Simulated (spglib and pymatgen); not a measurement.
**SrSmAlO₄ structure problem**

```
SrSmAlO4
1.0
   -1.85895     1.85895     6.13983
    1.85895    -1.85895     6.13983
    1.85895     1.85895    -6.13983
Sr Sm Al O
1 1 1 4
Cartesian
  0.00000   0.00000   7.91044
  0.00000   0.00000   4.42510
  0.00000   0.00000   0.03475
  0.00000   0.00000  10.31026
  0.00000   0.00000   2.04960
  0.00000   1.85895   6.05437
  1.85895   0.00000   6.05437
```

Question: Give the reciprocal lattice vectors (with 2π) and the volume of the Brillouin zone.

Answer: rows in 1/Å:
```
0.0000  1.6900  0.5117
1.6900  0.0000  0.5117
1.6900  1.6900  0.0000
```

Zone volume 2.923 Å⁻³.

Question: Reduce the Γ-centred 16×16×16 Monkhorst–Pack mesh by symmetry and time reversal: how many points are left?

Answer: 349 of 4096.

The structure is the DFT-relaxed one (GGA, GGA+U or r2SCAN) of Materials Project entry mp-1217962. Analysis: spglib and pymatgen, 0.01 Å.
